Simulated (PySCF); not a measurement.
Gas-phase reaction: TiCl2(OH)2 + Cl2 → TiCl4 + H2O2

Method: PySCF energies plus ideal-gas RRHO corrections (1 bar). S°(298 K) at PBE0/def2-TZVP differs from the NASA 1993 table for H2O2 (-8 J/mol/K); whether the harmonic model or the table's entry is off was not settled. † marks an energy on the PBE0/def2-TZVP geometry and frequencies. MP2 freezes the core. All species are closed-shell singlets. No R ln 2 is added for the mirror-image form of H2O2. TiCl2(OH)2: computed as isolated molecules; such fragments, hydroxides, amides, oligomers or adducts are transient or little studied in the gas. MP2 isn't extrapolated to the basis-set limit; its ΔH°(298 K) is 118.5 kJ in def2-SVP and 122.4 kJ in def2-TZVPP. The harmonic model lacks anharmonicity and excited electronic states, which grow with temperature; levels with a mode under 35 cm⁻¹ are left out. Internal rotation in H2O2 is treated as a harmonic vibration of one conformer, which makes the entropy rough. Soft modes under 120 cm⁻¹ make the harmonic entropy rough for TiCl2(OH)2, TiCl4.

ΔH° and ΔS° at 298 K: MP2/def2-SVP† 119 kJ, -25 J/K; MP2/def2-TZVPP† 122 kJ, -25 J/K; PBE0/def2-QZVP† 133 kJ, -25 J/K; LDA/def2-TZVP† 135 kJ, -25 J/K; ωB97X-V/def2-TZVP† 142 kJ, -25 J/K.

**Question.** With the heat capacities included, give log10 K (1 bar) at 800, 1600, 1800, 2000, 2500 K from MP2/def2-SVP†, MP2/def2-TZVPP†, PBE0/def2-QZVP†, LDA/def2-TZVP†, ωB97X-V/def2-TZVP†.

**Answer.** 
| T (K) | MP2/def2-SVP† | MP2/def2-TZVPP† | PBE0/def2-QZVP† | LDA/def2-TZVP† | ωB97X-V/def2-TZVP† |
|---|---|---|---|---|---|
| 800 | -9.3 | -9.5 | -10.2 | -10.4 | -10.8 |
| 1600 | -5.7 | -5.8 | -6.2 | -6.2 | -6.5 |
| 1800 | -5.3 | -5.4 | -5.7 | -5.8 | -6.0 |
| 2000 | -5.0 | -5.1 | -5.4 | -5.4 | -5.6 |
| 2500 | -4.5 | -4.5 | -4.8 | -4.8 | -5.0 |
